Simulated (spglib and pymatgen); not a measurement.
# Mn2TeO6 structure problem

```
CELL_PARAMETERS angstrom
      4.60581     0.00000     0.00000
      0.00000     4.60581     0.00000
      0.00000     0.00000     9.07837
ATOMIC_POSITIONS crystal
  Mn 0.00000 0.00000 0.66559
  Mn 0.00000 0.00000 0.33441
  Mn 0.50000 0.50000 0.16559
  Mn 0.50000 0.50000 0.83441
  Te 0.00000 0.00000 0.00000
  Te 0.50000 0.50000 0.50000
  O  0.29895 0.29895 0.00000
  O  0.70105 0.70105 0.00000
  O  0.20105 0.79895 0.50000
  O  0.79895 0.20105 0.50000
  O  0.30856 0.30856 0.33664
  O  0.69144 0.69144 0.66336
  O  0.19144 0.80856 0.83664
  O  0.80856 0.19144 0.16336
  O  0.69144 0.69144 0.33664
  O  0.30856 0.30856 0.66336
  O  0.80856 0.19144 0.83664
  O  0.19144 0.80856 0.16336
```

Problem. Write the same structure as an XYZ file.

Solution. 
```xyz
18
Lattice="4.6058 0.0000 0.0000 0.0000 4.6058 0.0000 0.0000 0.0000 9.0784" Properties=species:S:1:pos:R:3 pbc="T T T"
Mn     0.0000     0.0000     6.0425
Mn     0.0000     0.0000     3.0359
Mn     2.3029     2.3029     1.5033
Mn     2.3029     2.3029     7.5751
Te     0.0000     0.0000     0.0000
Te     2.3029     2.3029     4.5392
O      1.3769     1.3769     0.0000
O      3.2289     3.2289     0.0000
O      0.9260     3.6798     4.5392
O      3.6798     0.9260     4.5392
O      1.4212     1.4212     3.0561
O      3.1846     3.1846     6.0222
O      0.8817     3.7241     7.5953
O      3.7241     0.8817     1.4830
O      3.1846     3.1846     3.0561
O      1.4212     1.4212     6.0222
O      3.7241     0.8817     7.5953
O      0.8817     3.7241     1.4830
```

Structure: Materials Project mp-1210598, relaxed with DFT. (spglib and pymatgen; tolerance 0.01 Å.)
